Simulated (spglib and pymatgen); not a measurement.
```cif
data_N4Nd12Se12
_chemical_formula_sum 'Nd12 Se12 N4'
_space_group_name_H-M_alt 'Pnma'
_space_group_IT_number 62
_space_group_name_Hall '-P 2ac 2n'
_cell_length_a 12.87253
_cell_length_b 4.12623
_cell_length_c 13.52120
_cell_angle_alpha 90.000
_cell_angle_beta 90.000
_cell_angle_gamma 90.000
loop_
_atom_site_label
_atom_site_type_symbol
_atom_site_symmetry_multiplicity
_atom_site_Wyckoff_symbol
_atom_site_fract_x
_atom_site_fract_y
_atom_site_fract_z
_atom_site_occupancy
Nd1 Nd 4 c 0.20992 0.25000 0.36237 1
Nd2 Nd 4 c 0.07070 0.25000 0.13158 1
Nd3 Nd 4 c 0.04074 0.25000 0.65212 1
Se1 Se 4 c 0.22588 0.75000 0.19045 1
Se2 Se 4 c 0.09155 0.25000 0.89260 1
Se3 Se 4 c 0.13187 0.75000 0.49622 1
N1 N 4 c 0.04204 0.25000 0.29695 1
```

Problem. How many optical modes are there at Γ, of which symmetry, and which show in IR and Raman spectra?

Solution. Point group mmm, 28 atoms in the primitive cell, 84 modes. Γ = 14Ag + 7B1g + 14B2g + 7B3g + 7Au + 14B1u + 7B2u + 14B3u. Acoustic: B1u + B2u + B3u. IR active: 13B1u + 6B2u + 13B3u. Raman active: 14Ag + 7B1g + 14B2g + 7B3g. Silent: 7Au. (Labels as in phonopy's character tables, standard setting.)

Coordinates from mp-1209975 of the Materials Project (computed, not measured). By spglib and pymatgen, symprec 0.01 Å.
